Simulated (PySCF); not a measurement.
Ge(Br)4, SMILES [Br][Ge]([Br])([Br])[Br] (Br4Ge) at its PBE0/def2-SVP optimised geometry (Å):

```
5

Br    -1.5217    -2.1541    -1.8669
Ge    -0.7619    -1.0774     0.0000
Br    -1.5232     1.0774     0.0000
Br    -1.5245    -2.1550     1.8654
Br     1.5232    -1.0774     0.0000
```

Method: PBE0/def2-TZVP (PySCF).

Map of the electron localisation function on the plane z = 0.6 Å:

```
|                             |
|                             |
|                             |
|                             |
|      ..::-::.               |
|    .:-=++*+=-.              |
|   .:=+*#%%%#*-.             |
|  .-+#%%@@@@@#+:             |
|  :+#%@@%%@@@%*-             |
| .-*%@@%==#@@@*:             |
| .=#@@@*::=@@%+.             |
| .=#@@@#-:+%%#-    :--:.     |
| .-*%@@@#*#%#+.  .=***+-.    |
|  :=*%%%%%%%*-. .=#%%%#+-.   |
|   :-+**###*+:..-#%@@@%#=:   |
|     .:-=+=-:::=*%@@@@@%+:   |
|       .--....-+#%%#%@@%*-.  |
|       .-:.::.-*%%+:-#@%*-.  |
|     ..-=:.::.-*%#=::*@%*-.  |
|    .:-++=....-*#%*=+%@%*-.  |
|   .:-=*#*=:::-=*%@@@@@%*-.  |
|   .-=+*###*=-::+#@@@@@#+:   |
|   .-+***##*=:..-*%@@@%*=.   |
|   .-=*****+-.  .-*#%#*=:    |
|   .:=+***+=:.   .-+++=:     |
|    .-=+++=-:     .:::.      |
|     .:-=--:.                |
|      ..::..                 |
|                             |
```
Scale: ten equal steps from 0.000 (start of ' ') to 0.867 (end of '@'), in the order ' .:-=+*#%@'; x runs from -4.00 to 4.00, y from -4.00 (bottom) to 4.00 (top).
